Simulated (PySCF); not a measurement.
Gas-phase reaction: 2 SrCl + CF₄ ⇌ SrCl₂ + CF₃ + SrF

Energies from PySCF, thermal terms from the rigid-rotor harmonic-oscillator model, ideal gas at 1 bar. Table values come from the NASA 1993 polynomials. † marks an energy on the PBE0/def2-TZVP geometry and frequencies; other levels use their own. CCSD(T) freezes the core. Open shells (unrestricted): SrCl (multiplicity 2), CF₃ (multiplicity 2), SrF (multiplicity 2); the rest are closed-shell singlets. Sr: scalar-relativistic def2 core potential, no spin-orbit coupling. CCSD(T) isn't extrapolated to the basis-set limit. The table's entry may be an old estimate for SrCl, SrCl₂, CF₃, SrF (not checked at source).

```tsv
level	ΔH°(298 K), kJ
table	-57.2
CCSD(T)/def2-SVP†	-2.5
CCSD(T)/def2-TZVPP†	[?]
PBE/def2-SVP	[?]
PBE0/def2-SVP†	[?]
PBE0/def2-TZVP	-35.4
```

Complete the blanks.


- CCSD(T)/def2-TZVPP†, ΔH°(298 K), kJ: -20.6
- PBE/def2-SVP, ΔH°(298 K), kJ: -28.1
- PBE0/def2-SVP†, ΔH°(298 K), kJ: -17.9
